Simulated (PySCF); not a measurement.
Gas-phase reaction: SOF2 + 4 SO2 ⇌ 3 SO3 + 2 SF

Method: PySCF energies plus ideal-gas RRHO corrections (1 bar). The comparison is the NASA 1993 polynomial table, which mixes measured and estimated data. After a fit of one offset per element over all species, the range-separated, M06-2X, PBE0/def2-QZVP and CCSD(T)/def2-TZVPP enthalpies, where run, lie to one side of the table for SOF2 (-46 kJ/mol): a fault of the table's entry, another state or a shared error of the levels is possible; this was not checked at source. † marks an energy on the PBE0/def2-TZVP geometry and frequencies; other levels use their own. 6-31G* has spherical d functions here. Open shells (unrestricted): SF (multiplicity 2); the rest are closed-shell singlets. Spin-orbit splitting is ignored; it lowers the true energy and changes the entropy of SF. The table's entry may be an old estimate for SOF2, SF (not checked at source).

HF/6-31G* gives ΔH°(298 K) = 385.5 kJ.

### Question
What does r2SCAN/def2-TZVP† give, and where does the table lie?

### Answer
r2SCAN/def2-TZVP†: 534.9 kJ. Table: 570.0 kJ.
